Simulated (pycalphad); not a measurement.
CALPHAD calculation (pycalphad, COST 507 light-alloy database (1999)), 1 atm. The database dates from 1999; later assessments differ in places, in temperatures and in the compounds included. Amounts are mole fractions of atoms. Diffusion is slow at the low end, where real alloys seldom reach equilibrium.

Give the equilibrium state of Cr-0.3Cu (at.%) at 1077 °C.

BCC_A2, fraction 0.997, with <0.01 Cu at.%; LIQUID, fraction 0.003, with 98.2 Cu at.%.

Give the equilibrium state of Cr-0.3Cu (at.%) at 277 °C.

BCC_A2, fraction 0.997, with <0.01 Cu at.%; FCC_A1, fraction 0.003, with >99.99 Cu at.%.

FCC_A1 is fcc; BCC_A2 is bcc.
